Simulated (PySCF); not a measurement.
Gas-phase reaction: 2 C3H3 (propargyl) → 3 C2H2 (acetylene)

Computed with PySCF and rigid-rotor harmonic-oscillator thermochemistry at 1 bar. 'Table' is the NASA 1993 thermochemical table (part measured, part estimated). † marks an energy on the PBE0/def2-TZVP geometry and frequencies; other levels use their own. MP2 freezes the core. Open shells (unrestricted): C3H3 (propargyl) (multiplicity 2); the rest are closed-shell singlets. B3LYP is the form with VWN-RPA correlation. MP2 isn't extrapolated to the basis-set limit; its ΔH°(298 K) is -75.1 kJ in def2-SVP and -96.5 kJ in def2-TZVPP. The harmonic model lacks anharmonicity and excited electronic states, which grow with temperature; levels with a mode under 35 cm⁻¹ are left out. The table's entry may be an old estimate for C3H3 (propargyl) (not checked at source). Warning, spin contamination: C3H3 (propargyl) (MP2/def2-TZVPP†).

| level | ΔH°(298 K), kJ | minus table | ΔG°(1400 K), kJ |
|---|---|---|---|
| table | -7.4 | - | -149.0 |
| B3LYP/def2-TZVP† | 29.5 | 36.9 | -102.8 |
| BLYP/def2-TZVP† | 19.3 | 26.7 | -113.0 |
| MP2/def2-TZVPP† | -96.5 | -89.1 | -228.8 |
| PBE/def2-SVP | 78.4 | 85.8 | -51.4 |
| LDA/def2-TZVP† | 74.2 | 81.6 | -58.1 |
| ωB97M-V/def2-TZVP† | 4.8 | 12.2 | -127.5 |
